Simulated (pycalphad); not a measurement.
CALPHAD calculation (pycalphad, COST 507 light-alloy database (1999)), 1 atm. These are 1990s assessments: newer ones move some temperatures and phases. Diffusion is slow at the low end, where real alloys seldom reach equilibrium.

Q: How does the equilibrium phase assembly of Al-29.9Ce (at.%) change on cooling from 1750 K to 500 K?

A: 
```json
[
 {"T (K)": "1743.2", "phases above": "liquid", "phases below": "AL2_CEND + liquid"},
 {"T (K)": "1510.7", "phases above": "AL2_CEND + liquid", "phases below": "AL11_CEND3H + AL2_CEND"},
 {"T (K)": "1408.1", "phases above": "AL11_CEND3H + AL2_CEND", "phases below": "AL2_CEND + AL3_CEND"}
]
```
Changes were sought between steps of 25 K, so a narrower field can be missed.

Database names, with the compositions (at.%) that they take in these runs: AL2_CEND: Al 67 Ce 33; AL11_CEND3H: Al 79 Ce 21; AL3_CEND: Al 75 Ce 25.
